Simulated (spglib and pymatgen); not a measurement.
RbY(WO4)2: monoclinic, a = 10.9255 Å, b = 10.6739 Å, c = 7.5074 Å, α = 90.00°, β = 130.12°, γ = 90.00°.

Problem. Give the spacings of the planes (3 1 -2) and (-1 1 2) and the angle between them.

Solution. d(3 1 -2) = 3.197 Å, d(-1 1 2) = 3.320 Å, angle between normals 120.7°; both lie in the zone [1 -1 1].

Problem. Compute d for (2 3 -1) and (213) and their interplanar angle.

Solution. d(2 3 -1) = 2.976 Å, d(213) = 1.414 Å, angle between normals 78.8°; both lie in the zone [5 -4 -2].

Problem. Compute d for (232) and (-1 0 3) and their interplanar angle.

Solution. d(232) = 1.655 Å, d(-1 0 3) = 2.199 Å, angle between normals 41.1°; both lie in the zone [9 -8 3].

Coordinates from mp-1209133 of the Materials Project (computed, not measured). Worked out with spglib and pymatgen to 0.01 Å.
